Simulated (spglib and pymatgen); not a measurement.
A powder of NdMgGa is hexagonal.

Simulated powder pattern, Fe Kα, λ = 1.93735 Å (kinematic, ideal powder, no thermal factors, no anomalous dispersion; the 18 strongest lines at most, above 1 %, up to 2θ = 90°):

```json
[
 {"2θ (°)": "17.29", "I/Imax (%)": "13"},
 {"2θ (°)": "24.64", "I/Imax (%)": "23"},
 {"2θ (°)": "30.18", "I/Imax (%)": "23"},
 {"2θ (°)": "34.99", "I/Imax (%)": "30"},
 {"2θ (°)": "39.34", "I/Imax (%)": "79"},
 {"2θ (°)": "43.26", "I/Imax (%)": "100"},
 {"2θ (°)": "46.86", "I/Imax (%)": "24"},
 {"2θ (°)": "50.53", "I/Imax (%)": "25"},
 {"2θ (°)": "53.60", "I/Imax (%)": "14"},
 {"2θ (°)": "53.65", "I/Imax (%)": "15"},
 {"2θ (°)": "62.94", "I/Imax (%)": "12"},
 {"2θ (°)": "65.63", "I/Imax (%)": "19"},
 {"2θ (°)": "71.24", "I/Imax (%)": "27"},
 {"2θ (°)": "71.37", "I/Imax (%)": "14"},
 {"2θ (°)": "76.76", "I/Imax (%)": "10"},
 {"2θ (°)": "87.11", "I/Imax (%)": "17"},
 {"2θ (°)": "87.23", "I/Imax (%)": "19"},
 {"2θ (°)": "87.43", "I/Imax (%)": "9.0"}
]
```

Assign Miller indices and find the cell.

Centring P, a = 7.442 Å, b = 7.442 Å, c = 4.539 Å, α = 90.00°, β = 90.00°, γ = 120.00°. Lines: 17.29° (1 0 -1 0), 24.64° (0001), 30.18° (1 1 -2 0), 34.99° (2 0 -2 0), 39.34° (1 1 -2 1), 43.26° (2 0 -2 1), 46.86° (2 1 -3 0), 50.53° (0002), 53.60° (3 0 -3 0), 53.65° (2 1 -3 1), 62.94° (2 0 -2 2), 65.63° (3 1 -4 0), 71.24° (3 1 -4 1), 71.37° (2 1 -3 2), 76.76° (3 0 -3 2), 87.11° (3 2 -5 1), 87.23° (3 1 -4 2), 87.43° (1 1 -2 3). The structure behind the pattern has space group P-62m (No. 189); the lines alone need not fix it.

Coordinates from mp-11155 of the Materials Project (computed, not measured). Analysis: spglib and pymatgen, 0.01 Å.
